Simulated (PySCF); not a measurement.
Gas-phase reaction: SiO(OH)₂ + 2 SiH₃ ⇌ 3 SiO + 4 H₂

Method: PySCF energies plus ideal-gas RRHO corrections (1 bar). † marks an energy on the PBE0/def2-TZVP geometry and frequencies; other levels use their own. 6-31G* has spherical d functions here. Open shells (unrestricted): SiH₃ (multiplicity 2); the rest are closed-shell singlets. SiO(OH)₂: computed as isolated molecules; such fragments, hydroxides, amides, oligomers or adducts are transient or little studied in the gas.

PBE/def2-TZVP† gives ΔH°(298 K) = 144 kJ.

### Question
What do PBE0/def2-TZVP, PBE/def2-SVP, HF/6-31G* give?

### Answer
PBE0/def2-TZVP: 226 kJ; PBE/def2-SVP: 171 kJ; HF/6-31G*: 277 kJ. For scale, ΔH°(298 K) is 144 kJ at this level, 121 kJ at ωB97M-V/def2-TZVP†, and runs from 40 to 314 kJ over the 20 levels computed.
